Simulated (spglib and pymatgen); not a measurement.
```cif
data_Br3Cs3F18
_chemical_formula_sum 'Cs3 Br3 F18'
_space_group_name_H-M_alt 'R-3 :H'
_space_group_IT_number 148
_space_group_name_Hall '-R 3'
_cell_length_a 7.83625
_cell_length_b 7.83625
_cell_length_c 7.96079
_cell_angle_alpha 90.000
_cell_angle_beta 90.000
_cell_angle_gamma 120.000
loop_
_atom_site_label
_atom_site_type_symbol
_atom_site_symmetry_multiplicity
_atom_site_Wyckoff_symbol
_atom_site_fract_x
_atom_site_fract_y
_atom_site_fract_z
_atom_site_occupancy
Cs1 Cs 3 b 0.00000 0.00000 0.50000 1
Br1 Br 3 a 0.00000 0.00000 0.00000 1
F1 F 18 f 0.05587 0.21653 0.13850 1
```

**Question.** What layers does a cut along (001) meet, and what is the surface unit cell?

**Answer.** Surface mesh 7.836 Å × 7.836 Å, angle 120.0°, area 53.18 Å². The stacking repeats (up to a lateral shift) every 2.654 Å. Layers (atoms within 0.1 Å grouped), per mesh:

```csv
layer,height (Å),atoms,gap to next (Å)
1,0.00,Br,1.10
2,1.10,F3,0.22
3,1.33,Cs,0.22
4,1.55,F3,1.10
```

Structure: Materials Project mp-541226, relaxed with DFT. (spglib and pymatgen; tolerance 0.01 Å.)
